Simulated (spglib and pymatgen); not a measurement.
**EuBi₂ in I4₁/amd**

Space group I4₁/amd, origin choice 1 (No. 141); a = 4.6848 Å, b = 4.6848 Å, c = 34.2176 Å, α = 90.00°, β = 90.00°, γ = 90.00°

```tsv
atom	site	symmetry	x	y	z
Eu	8e	2mm.	0.0000	0.0000	0.4265
Bi	8e	2mm.	0.0000	0.0000	0.0932
Bi	8e	2mm.	0.0000	0.0000	0.2481
```

Problem. How many optical modes are there at Γ, of which symmetry, and which show in IR and Raman spectra?

Solution. Point group 4/mmm, 12 atoms in the primitive cell, 36 modes. Γ = 3A1g + 3B1g + 6Eg + 3A2u + 3B2u + 6Eu. Acoustic: A2u + Eu. IR active: 2A2u + 5Eu. Raman active: 3A1g + 3B1g + 6Eg. Silent: 3B2u. (Labels as in phonopy's character tables, standard setting.)

Structure: Materials Project mp-1102891, relaxed with DFT. (spglib and pymatgen; tolerance 0.01 Å.)
